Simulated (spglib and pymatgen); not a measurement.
Space group P6₃/m (No. 176); a = 7.780 Å, b = 7.780 Å, c = 5.297 Å, α = 90.00°, β = 90.00°, γ = 120.00°

| atom | site | symmetry | x | y | z |
|---|---|---|---|---|---|
| Sr | 6h | m.. | 0.3570 | 0.2645 | 0.2500 |
| Ru | 2c | -6.. | 0.3333 | 0.6667 | 0.2500 |
| N | 6h | m.. | 0.1085 | 0.4177 | 0.2500 |

Task: Describe the stacking of atomic layers parallel to (001) and the surface mesh of an ideal cut.

Result: Surface mesh 7.780 Å × 7.780 Å, angle 120.0°, area 52.42 Å². The stacking repeats (up to a lateral shift) every 5.297 Å. Layers (atoms within 0.1 Å grouped), per mesh:

| layer | height (Å) | atoms | gap to next (Å) |
|---|---|---|---|
| 1 | 0.00 | N3 Ru Sr3 | 2.65 |
| 2 | 2.65 | N3 Ru Sr3 | 2.65 |

Structure: Materials Project mp-1029750, relaxed with DFT. (spglib and pymatgen; tolerance 0.01 Å.)
